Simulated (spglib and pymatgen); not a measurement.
Space group P4/m (No. 83); a = b = 11.2091 Å, c = 4.5842 Å, α = β = γ = 90.00°

```tsv
atom	site	symmetry	x	y	z
Yb	1a	4/m..	0.0000	0.0000	0.0000
Yb	4k	m..	0.3290	0.3383	0.5000
Yb	2f	2/m..	0.0000	0.5000	0.5000
Ni	4j	m..	0.2762	0.1201	0.0000
Sn	4j	m..	0.1106	0.2842	0.0000
Sn	4k	m..	0.1904	0.0769	0.5000
Sn	4j	m..	0.4812	0.2154	0.0000
Sn	1c	4/m..	0.5000	0.5000	0.0000
```

In the conventional cell, repeated periodically, the Yb atom at (0.0000, 0.5000, 0.5000) of the first cell is removed; no atom relaxes.

**Question.** Which space group has the crystal after this change?

**Answer.** Monoclinic, point group 2/m (order 4, from 8), Pearson symbol mP23. (No energy is implied.) Sites in one of the equivalent settings:

Space group P2/m (No. 10); a = 11.2091 Å, b = 4.5842 Å, c = 11.2091 Å, α = 90.00°, β = 90.00°, γ = 90.00°

```
atom  site  symmetry       x       y       z
----  ----  --------  ------  ------  ------
Yb      1a       2/m  0.0000  0.0000  0.0000
Yb      2n         m  0.6617  0.5000  0.3290
Yb      2n         m  0.3290  0.5000  0.3383
Yb      1e       2/m  0.5000  0.5000  0.0000
Ni      2m         m  0.1201  0.0000  0.7238
Ni      2m         m  0.2762  0.0000  0.1201
Sn      2m         m  0.7158  0.0000  0.1106
Sn      2m         m  0.1106  0.0000  0.2842
Sn      2n         m  0.0769  0.5000  0.8096
Sn      2n         m  0.1904  0.5000  0.0769
Sn      2m         m  0.4812  0.0000  0.2154
Sn      2m         m  0.2154  0.0000  0.5188
Sn      1g       2/m  0.5000  0.0000  0.5000
```

Structure: Materials Project mp-1191537, relaxed with DFT. (spglib and pymatgen; tolerance 0.01 Å.)
